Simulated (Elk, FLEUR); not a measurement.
A FLEUR input for a self-consistent single point of TaN (Fm-3m, 2 atoms in the cell) (DFT, PBE+U, all-electron FLAPW (FLEUR), scalar-relativistic valence):

Input of the input generator:

```
TaN
&input film=f /
-0.0000000000 2.2113250000 2.2113250000
2.2113250000 -0.0000000000 2.2113250000
2.2113250000 2.2113250000 -0.0000000000
1.8897261246
1.0 1.0 1.0

2
73 0.5000000000 0.5000000000 0.5000000000
7 0.0000000000 0.0000000000 0.0000000000

&comp jspins=1 /
&kpt div1=9 div2=9 div3=9 /
&end /
```

```xml
<?xml version="1.0" encoding="UTF-8" standalone="no"?>
<fleurInput fleurInputVersion="0.39">
   <comment>
      TaN                                                                                                 
   </comment>
   <calculationSetup>
      <cutoffs Kmax="4.3" Gmax="12.9" GmaxXC="12.9" numbands="0"/>
      <scfLoop itmax="100" minDistance="0.00001" maxIterBroyd="99" imix="Anderson" alpha="0.05" precondParam="0.0" spinf="2.0"/>
      <coreElectrons ctail="T" frcor="F" kcrel="0" coretail_lmax="0"/>
      <xcFunctional name="pbe" relativisticCorrections="F"/>
      <magnetism jspins="1"/>
      <soc l_soc="F" theta="0.0" phi="0.0" spav="F"/>
      <expertModes spex="0" secvar="F"/>
      <geometryOptimization l_f="T" forcealpha="1.0" forcemix="BFGS" epsdisp="0.00001" epsforce="0.00001"/>
      <ldaU l_linMix="F" mixParam="0.05" spinf="1.0"/>
   </calculationSetup>
   <cell>
      <bzIntegration valenceElectrons="32.0" mode="gauss" fermiSmearingEnergy="0.00734986">
         <kPointListSelection listName="default-1"/>
         <!-- k-points included here -->
         <xi:include xmlns:xi="http://www.w3.org/2001/XInclude" href="kpts.xml"> </xi:include>
      </bzIntegration>
      <!-- symmetry operations included here -->
      <xi:include xmlns:xi="http://www.w3.org/2001/XInclude" href="sym.xml"> </xi:include>
      <bulkLattice scale="1.0">
         <bravaisMatrix>
            <row-1>    0.0000000000000000     4.1787986224810947     4.1787986224810947</row-1>
            <row-2>    4.1787986224810947     0.0000000000000000     4.1787986224810947</row-2>
            <row-3>    4.1787986224810947     4.1787986224810947     0.0000000000000000</row-3>
         </bravaisMatrix>
      </bulkLattice>
   </cell>
   <atomSpecies>
      <species name="Tantalum (Ta)" element="Ta" atomicNumber="73">
         <mtSphere radius="2.49" gridPoints="859" logIncrement="0.016"/>
         <atomicCutoffs lmax="10" lnonsphr="8"/>
         <electronConfig flipSpins="F">
            <coreConfig>(1s1/2) (2s1/2) (2p1/2) (2p3/2) (3s1/2) (3p1/2) (3p3/2) (4s1/2) (3d3/2) (3d5/2) (4p1/2) (4p3/2) (4d3/2) (4d5/2)</coreConfig>
            <valenceConfig>(5s1/2) (5p1/2) (5p3/2) (6s1/2) (4f5/2) (4f7/2) (5d3/2) (5d5/2)</valenceConfig>
            <stateOccupation state="(5d3/2)" spinUp="0.6" spinDown="0.6"/>
            <stateOccupation state="(5d5/2)" spinUp="0.9" spinDown="0.9"/>
         </electronConfig>
         <energyParameters s="6" p="6" d="5" f="5"/>
         <ldaU l="2" U="2.0" J="0.0" l_amf="F"/>
         <lo type="SCLO" l="0" n="5" eDeriv="0"/>
         <lo type="SCLO" l="1" n="5" eDeriv="0"/>
         <lo type="SCLO" l="3" n="4" eDeriv="0"/>
      </species>
      <species name="Nitrogen (N)" element="N" atomicNumber="7">
         <mtSphere radius="1.41" gridPoints="487" logIncrement="0.021"/>
         <atomicCutoffs lmax="6" lnonsphr="4"/>
         <electronConfig flipSpins="F">
            <coreConfig>(1s1/2)</coreConfig>
            <valenceConfig>(2s1/2) (2p1/2) (2p3/2)</valenceConfig>
            <stateOccupation state="(2p1/2)" spinUp="0.5" spinDown="0.5"/>
            <stateOccupation state="(2p3/2)" spinUp="1.0" spinDown="1.0"/>
         </electronConfig>
         <energyParameters s="2" p="2" d="3" f="4"/>
      </species>
   </atomSpecies>
   <atomGroups>
      <atomGroup species="Tantalum (Ta)">
         <relPos label="                   1">1.000/2.000 1.000/2.000 1.000/2.000</relPos>
         <force calculate="T" relaxXYZ="TTT"/>
      </atomGroup>
      <atomGroup species="Nitrogen (N)">
         <relPos label="                   2">.0000000000 .0000000000 .0000000000</relPos>
         <force calculate="T" relaxXYZ="TTT"/>
      </atomGroup>
   </atomGroups>
   <output dos="F" band="F" slice="F">
      <checks vchk="F" cdinf="F"/>
      <bandDOS minEnergy="-.5*Htr" maxEnergy="0.5*Htr" sigma="0.015" storeEVData="T"/>
      <vacuumDOS vacdos="F" integ="F" star="F" nstars="0" locx1="0.0" locy1="0.0" locx2="0.0" locy2="0.0" nstm="0" tworkf="0.0"/>
      <unfoldingBand unfoldBand="F" supercellX="1" supercellY="1" supercellZ="1"/>
      <plotting iplot="0" polar="F">
         <plot TwoD="T" vec1="  1.0  0.0  0.0" vec2="  0.0  1.0  0.0" vec3="  0.0  0.0  1.0" zero="  0.0  0.0  0.0" file="plot"/>
      </plotting>
      <chargeDensitySlicing numkpt="0" minEigenval="0.0" maxEigenval="0.0" nnne="0" pallst="F"/>
      <specialOutput eonly="F"/>
      <magneticCircularDichroism mcd="F" energyLo="-10.0" energyUp="0.0"/>
   </output>
  <!-- We include the file relax.xml here to enable relaxations (see documentation) -->
  <xi:include xmlns:xi="http://www.w3.org/2001/XInclude" href="relax.xml"> <xi:fallback/> </xi:include>
</fleurInput>
```

Q: Translate this input to Elk.

A: This is the input that was run; spellings and numerical settings could be chosen otherwise.

```
tasks
  0

xctype
  20

rgkmax
  7.0

rmtscf
  0.85

stype
  0

swidth
  0.00734986

dft+u
  1 1   : dftu, inpdftu
  1 2  0.073499  0.000000   : is, l, U, J

scale
  5.909713686

avec
    0.0000000000    0.7071067812    0.7071067812
    0.7071067812    0.0000000000    0.7071067812
    0.7071067812    0.7071067812    0.0000000000

atoms
  2   : nspecies
  'Ta.in'   : spfname
  1   : natoms; atposl, bfcmt below
  0.5000000000  0.5000000000  0.5000000000    0.0 0.0 0.0
  'N.in'   : spfname
  1   : natoms; atposl, bfcmt below
  0.0000000000  0.0000000000  0.0000000000    0.0 0.0 0.0

ngridk
  9 9 9
```

Basis, cutoffs, solver keys and any potentials are the target program's own. This input uses DFT, PBE+U, all-electron FP-LAPW, Elk's shipped species files, default APW+lo basis.

The starting cell comes from a database of computed structures (which also holds hypothetical and non-ambient phases and stackings), without a prior relaxation at this level.
